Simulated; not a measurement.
Checking a run of the unnamed code on Sb (R-3m, 2 atoms in the cell). The aim is a self-consistent single point with DFT, PBE, plane waves, PAW files.

Cell that was meant: a = 4.4841 Å, b = 4.4841 Å, c = 4.4841 Å, α = 56.75°, β = 56.75°, γ = 56.75°.

Part of the input:

Input for the unnamed code:
```yaml
    - { symbol: Sb, position: [0.268260, 0.268260, 0.268260] }
    - { symbol: Sb, position: [0.731740, 0.731740, 0.731740] }
basis:
  ecutwfc: 50
kpoints:
  mp_grid: { grid: [9, 9, 9] }
hamiltonian:
```

Output, abridged:

```
   [... lines left out ...]
Bands: 19, of which v1, the nominal top of the filled ones, is band 15 counted from 1 (14 counted from 0)
Symmetry: 12 space group operations
Space group: R-3m (ITA 166), of the structure as read, at distance tolerance 3.9e-5 Å
k-points: 85 of 729
Initial density: superposition of atomic densities (chi_scale 0.1, normalization cell)
Initial wavefunctions: pseudopotential atomic-orbital guess
Eigensolver: davidson
Functional: x = pbe(κ = 0.804, μ = 0.2195149727645171), c = pbe(β = 0.06672455060314922)
SCF iter   1: F=—  HF=-12248.444207 eV  |F-HF|=—  |Δ(HF+E_count)|=         —  Δρ=1.36e0  dr2=1.11e3  ethr=3.10e-3  ⟨swp⟩=1.0  Hψ=8110  notcnv=0
all-band conjugate gradients solve this SCF's bands
automatic band count: the SCF goes on with 23 bands, as 19 were too few: the levels above may hold too much charge
preconditioner: auto → LDOS
   [... lines left out ...]
SCF iter   7: F=—  HF=-11656.687354 eV  |F-HF|=—  |Δ(HF+E_count)|=   3.75e-3  S|Δr|=    0.00e0  Δρ=6.97e-5  dr2=3.88e-6  ethr=2.28e-7  ⟨swp⟩=2.3  Hψ=2859  notcnv=0  defer=224
SCF iter   8: F=—  HF=-11656.687354 eV  |F-HF|=—  |Δ(HF+E_count)|=   5.52e-7  S|Δr|=    0.00e0  Δρ=1.87e-5  dr2=2.11e-7  ethr=1.29e-8  ⟨swp⟩=2.2  Hψ=2305  notcnv=0  defer=224
SCF iter   9: F=-11656.687354 eV  HF=-11656.687354 eV  |F-HF|=7.86e-10  |Δ(HF+E_count)|=   7.49e-9  S|Δr|=    0.00e0  Δρ=3.62e-6  dr2=6.44e-9  ethr=3.33e-10  ⟨swp⟩=10.5  Hψ=9962  notcnv=0
SCF 1 converged in 9 iterations: F = -11656.687354 eV  dr2 = 6.44e-9
Stability not checked (fill_not_monotonic)
Free energy (F): -11656.687354 eV
Internal energy: -11656.688702 eV  (E = F + TS)
E sigma→0 (E₀):  -11656.687691 eV
Entropy (-TS):   0.001348 eV (0.674 meV/atom)
Fermi energy:    15.909702 eV
--- Forces (eV/Å), atoms counted from 1 ---
  atom   1  Sb    -0.00000000     0.00000000     5.29495603
  atom   2  Sb     0.00000000    -0.00000000    -5.29495603
--- Stress (GPa, compression-positive) ---
     -319.882750       0.000000       0.000000
        0.000000    -319.882750       0.000000
        0.000000       0.000000    -319.789542
  P = ⅓ Tr σ = -319.8517 GPa (-3198.517 kbar)
  The stress holds the Pulay correction. Without it, at fixed plane waves, as pw.x and ABINIT print it: P = -1380.6991 GPa
```

Is this run sound? If not, what is wrong?

The run is not sound. The fault is this: a cutoff meant in Ry typed as a bare number, read as eV. A bare number is read in the key's own unit, and eV, Ry (13.6 eV) and Ha (27.2 eV) lie far apart, so the setting ends up far from the one that was meant. To fix it, convert the value to the unit that the key expects. The run converged in 9 iterations without an error; against the sound input the free energy rises by 656 eV/atom, the pressure goes from 5.04 to -319.9 GPa and the largest force goes from 0.532 to 5.295 eV/Å. At a fixed set of plane waves, without the program's Pulay estimate, the pressure is -1380.70 GPa against 5.02 GPa.

The sound input it was made from differs as follows (other fixes are possible):
```diff
-  ecutwfc: 50
+  ecutwfc: 420.0
```

With that input, the run converged in 7 iterations: free energy E − TS (on the zero of these files) -12969.0791 eV; Fermi level (on the code's own zero) 10.73 eV; pressure 5.04 GPa; largest force (vector length) 0.532 eV/Å (DFT, PBE, plane waves, PAW files).

On the sound input: the starting cell comes from a database of computed structures (which also holds hypothetical and non-ambient phases and stackings), without a prior relaxation at this level. Its lattice was rescaled by a random factor within 2.5 % of one. Spin-orbit coupling is off. With a pressure of about 5 GPa the cell is away from its equilibrium volume at this level. The unnamed code's pressure includes its estimate of the finite-basis (Pulay) stress.
